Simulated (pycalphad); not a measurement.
Computed with pycalphad from the COST 507 light-alloy database (1999), at 1 atm. The data set is of 1999 and partly superseded. The system is extrapolated from its subsystems; higher-order compounds may be missing. Phase fractions are per mole of atoms.

**Question.** Give the equilibrium state of Mg-8.77Li-1.53Al-15.6Cu (at.%) at 800 K.

**Answer.** LIQUID, fraction 0.986, with 8.9 Li, 1.3 Al, 15.1 Cu at.%; LAVES_C15, fraction 0.014, with no Li, 17.4 Al, 48.9 Cu at.%.

**Question.** Give the equilibrium state of Mg-8.77Li-1.53Al-15.6Cu (at.%) at 450 K.

**Answer.** HCP_A3, fraction 0.562, with 15.6 Li, 0.01 Al, <0.01 Cu at.%; CUMG2, fraction 0.361, with no Li, no Al, 33.3 Cu at.%; LAVES_C15, fraction 0.076, with no Li, 20.0 Al, 46.6 Cu at.%.

Database names, with the compositions (at.%) that they take in these runs: LAVES_C15: Cu 46-49 Mg 33 Al 17-21; CUMG2: Mg 67 Cu 33. HCP_A3 is hcp. An entry "none" or "no" means that the model of the phase leaves that element out.
